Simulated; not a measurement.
Someone proposes this structure and relaxes it. Al(Me)2(NH3), multiplicity 4.

```xyz
13

Al     0.6860     0.1312     0.8492
C      1.3583     0.9929    -0.8782
H      2.2818     0.4870    -1.2445
H      1.6622     2.0411    -0.6804
H      0.6438     1.0633    -1.7206
C     -1.2863     0.5736     1.3713
H     -1.9136    -0.3409     1.5266
H     -1.8068     1.1818     0.6089
H     -1.3271     1.1464     2.3048
N      0.0178    -1.6440    -0.3858
H     -0.6754    -1.2312    -0.9865
H     -0.4223    -2.3911     0.1440
H      0.7815    -2.0100    -0.9088
```
Charge 0, spin multiplicity 4.

Describe the outcome of relaxing it with PBE0/def2-TZVP, unrestricted.

After 37 energy evaluations the energy has fallen by 136.3 kJ/mol and it ends as a complex of C2H6Al + H3N (closest contact H5···N10 2.5 Å), SMILES N.[CH3][Al][CH3]. Against the intended bonding: No longer counted as bonds: Al1–N10 (2.26 → 3.87 Å). The end point (C1): minimum of the loosely bound pieces.

Final geometry:
```xyz
13

Al     1.0127     0.6563     1.5223
C      1.2095     1.1101    -0.6192
H      2.2940     0.9841    -0.6009
H      0.8741     2.1300    -0.7718
H      0.6481     0.3301    -1.1265
C     -1.0601     0.9436     1.2429
H     -1.4009     0.2589     0.4712
H     -1.2463     1.9894     1.0158
H     -1.3861     0.6631     2.2476
N     -0.2801    -2.0114    -0.9634
H     -1.1486    -2.5113    -0.8140
H      0.1819    -1.9396    -0.0591
H      0.3017    -2.6032    -1.5448
```

At this level the state lies 425.0 kJ/mol above the end found at multiplicity 2. At the end point <S²> = 3.76. Which piece holds the spin is not read from the run. Distances between the pieces and their soft modes are only loosely converged. Bonds are judged by distance (1.2 times the sum of covalent radii, 1.32 for bridging hydrogen, 1.5 where pieces are held stiffly; atoms across a flat four-ring of two O, N, S or halogen bridges, and doubly bridged s-block atoms, are not joined).
